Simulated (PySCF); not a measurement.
# H$_{2}$Al, SMILES `[AlH2]` (charge 0, multiplicity 2)

These are r2SCAN-D4/def2-TZVP run with PySCF values and carry that method's errors.

```json
{
 "highest_occupied_spin_orbital": "-4.93 eV",
 "dipole_moment": "0.46 D",
 "total_energy": "-243.5335 Ha",
 "cost": "about 50 core-seconds (a rough figure)"
}
```

Bonded distances (Å): Al1–H2 1.601, Al1–H3 1.601. Angles (°): H2–Al1–H3 118.0.
Charge 0, spin multiplicity 2.
